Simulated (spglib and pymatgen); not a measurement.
MnFeBiO5: one structure

Space group Pbam (No. 55); a = 7.6295 Å, b = 8.7377 Å, c = 5.8638 Å, α = 90.00°, β = 90.00°, γ = 90.00°

```csv
atom,site,symmetry,x,y,z
Mn,4f,..2,0.0000,0.5000,0.2528
Fe,4h,..m,0.3860,0.3530,0.5000
Bi,4g,..m,0.1467,0.1622,0.0000
O,4g,..m,0.1547,0.4428,0.0000
O,4e,..2,0.0000,0.0000,0.2810
O,4h,..m,0.1446,0.4231,0.5000
O,8i,1,0.3849,0.1986,0.2520
```

Question: List the spots of the zero-order Laue zone for the beam along [100].

Answer: one of each Friedel pair, out to 0.69 1/Å (kinematic intensities, thin crystal, no double diffraction; above 0.5 % of the strongest):

| hkl | g (1/Å) | d (Å) | I (%) |
|---|---|---|---|
| 001 | 0.171 | 5.864 | 14 |
| 021 | 0.285 | 3.503 | 5.2 |
| 0 2 -1 | 0.285 | 3.503 | 5.2 |
| 002 | 0.341 | 2.932 | 28 |
| 022 | 0.411 | 2.434 | 14 |
| 0 2 -2 | 0.411 | 2.434 | 14 |
| 040 | 0.458 | 2.184 | 2.0 |
| 041 | 0.489 | 2.047 | 0.6 |
| 0 4 -1 | 0.489 | 2.047 | 0.6 |
| 003 | 0.512 | 1.955 | 11 |
| 023 | 0.560 | 1.784 | 0.6 |
| 0 2 -3 | 0.560 | 1.784 | 0.6 |
| 042 | 0.571 | 1.752 | 56 |
| 0 4 -2 | 0.571 | 1.752 | 56 |
| 004 | 0.682 | 1.466 | 100 |
| 060 | 0.687 | 1.456 | 41 |

The structure is the DFT-relaxed one (GGA, GGA+U or r2SCAN) of Materials Project entry mp-1221879. Analysis: spglib and pymatgen, 0.01 Å.
